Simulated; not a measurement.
A self-consistent single point of CdF₂ (I4mm, 3 atoms in the cell) with the unnamed code.

Level of theory: PBEsol, default PAW files made with PBE (plane waves; the unnamed code).

The change in words: lattice scaled by 0.98; basis.ecutrho_ratio: default → 12. Reference geometry:
```
CdF2
1.0
    0.00000     2.68691     2.68691
    2.68691     0.00000     2.68691
    2.68691     2.68691     0.00000
Cd F
1 2
Direct
  0.00930   0.00930   0.99070
  0.25000   0.25000   0.25000
  0.75000   0.75000   0.75000
```

Reference input (self-consistent single point, DFT, PBEsol, plane waves, default PAW files made with PBE): basis.ecutwfc = 420 eV; kpoints.mp_grid.grid = 8 8 8; hamiltonian.xc = pbesol; hamiltonian.pseudopotentials = {kind: paw} (the program's default PAW files); scf.occupations.method = fermi_dirac; scf.occupations.width = 0.02 eV. This run's input differs from it in these lines:

Input for the unnamed code:
```diff
@@ -2,5 +2,5 @@
   lattice:
-    - [0.00000000, 2.68691500, 2.68691500]
-    - [2.68691500, 0.00000000, 2.68691500]
-    - [2.68691500, 2.68691500, 0.00000000]
+    - [0.00000000, 2.63317700, 2.63317700]
+    - [2.63317700, 0.00000000, 2.63317700]
+    - [2.63317700, 2.63317700, 0.00000000]
   atoms:
@@ -11,2 +11,3 @@
   ecutwfc: 420.0 eV
+  ecutrho_ratio: 12
 kpoints:
```

Log, with long lists cut:

```
SCF iter   1: F=—  HF=-9785.812826 eV  |F-HF|=—  |Δ(HF+E_count)|=         —  Δρ=1.68e-2  dr2=6.57e-2  ethr=1.77e-3  ⟨swp⟩=5.2  Hψ=5182  notcnv=0
all-band conjugate gradients solve this SCF's bands
preconditioner: auto → none
SCF iter   2: F=—  HF=-9785.797416 eV  |F-HF|=—  |Δ(HF+E_count)|=   1.54e-2  Δρ=7.69e-3  dr2=1.19e-2  ethr=1.93e-4  ⟨swp⟩=2.0  Hψ=2714  notcnv=0
SCF iter   3: F=—  HF=-9785.793774 eV  |F-HF|=—  |Δ(HF+E_count)|=   3.64e-3  Δρ=8.72e-4  dr2=1.41e-4  ethr=3.49e-5  ⟨swp⟩=2.0  Hψ=2216  notcnv=0
SCF iter   4: F=—  HF=-9785.793804 eV  |F-HF|=—  |Δ(HF+E_count)|=   3.00e-5  Δρ=4.04e-4  dr2=2.06e-5  ethr=4.15e-7  ⟨swp⟩=2.3  Hψ=1887  notcnv=0
SCF iter   5: F=—  HF=-9785.793809 eV  |F-HF|=—  |Δ(HF+E_count)|=   5.47e-6  Δρ=1.52e-5  dr2=2.94e-8  ethr=6.05e-8  ⟨swp⟩=2.2  Hψ=1834  notcnv=0
SCF iter   6: F=-9785.793809 eV  HF=-9785.793809 eV  |F-HF|=6.58e-9  |Δ(HF+E_count)|=   1.20e-7  Δρ=3.44e-6  dr2=1.19e-9  ethr=8.65e-11  ⟨swp⟩=2.0  Hψ=4306  notcnv=0
SCF 1 converged in 6 iterations: F = -9785.793809 eV  dr2 = 1.19e-9
Free energy (F): -9785.793809 eV
Internal energy: -9785.793809 eV  (E = F + TS)
E sigma→0 (E₀):  -9785.793809 eV
Fermi energy:    9.014825 eV
--- Forces (eV/Å), atoms counted from 1 ---
  atom   1  Cd    -0.00000000    -0.00000000    -0.34397454
  atom   2  F      0.00000000     0.00000000     0.17195639
  atom   3  F      0.00000000    -0.00000000     0.17195639
--- Stress (GPa, compression-positive) ---
        8.636705       0.000000       0.000000
        0.000000       8.636705       0.000000
        0.000000      -0.000000       8.480333
  P = ⅓ Tr σ = 8.5846 GPa (85.846 kbar)
  The stress holds the Pulay correction. Without it, at fixed plane waves, as pw.x and ABINIT print it: P = 7.8487 GPa
```

The run converged in 6 iterations. Against the reference run the free energy rises by 21.1 meV/atom, the pressure goes from 0.76 to 8.58 GPa, the largest force goes from 0.250 to 0.344 eV/Å and the gap on the mesh goes from 2.961 to 3.170 eV.

The starting cell has typed, rounded lattice constants, without a prior relaxation at this level. Its lattice was rescaled by up to half a per cent. One atom was moved a little off its site on purpose. For this run, on top of that: lattice scaled by 0.98. The unnamed code's pressure includes its estimate of the finite-basis (Pulay) stress. Without the estimate this run gives 7.85 GPa.
